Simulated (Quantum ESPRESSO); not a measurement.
```
MgZnS2
1.0
    3.94072     0.00000     0.00000
   -1.97036     3.41276     0.00000
    0.00000     0.00000     6.42612
Mg Zn S
1 1 2
Direct
  0.33333   0.66667   0.99859
  0.66667   0.33333   0.50034
  0.33333   0.66667   0.38438
  0.66667   0.33333   0.86670
```
The cell was made here from a computed Materials Project entry: one of 2 Zn replaced by Mg, cell and atoms relaxed (PBE without dispersion, pw.x of a modified build of Quantum ESPRESSO, symmetry kept). The parent is ZnS in P6₃mc. The swapped cell is a model, not a known phase. Stability against distortions was not tested.

A lattice sum over point charges, one formal value an element (Zn +2, S -2, Mg +2), with no Sternheimer factor, costs far less than a self-consistent run. Taken along the main axis of each site's self-consistent tensor, it gives:

| site | V along that axis, point charges (a.u.) |
|---|---|
| Zn (atom 2) | 0.000 |
| S1 (atom 3) | -0.005 |
| S2 (atom 4) | 0.007 |

Question: How do the values of PBE PAW (JTH datasets; density from pw.x of Quantum ESPRESSO, gradients reconstructed from it by a script) compare?

Answer: 
```csv
site,"Vzz, PAW (a.u.)",PAW over point charges
Zn,-0.055,–
S1,-0.457,94
S2,0.455,67
```
  Cores are frozen. Against all-electron runs on small test molecules, this scheme's |Vzz| missed by +4 % on Zn, −3 % on S.
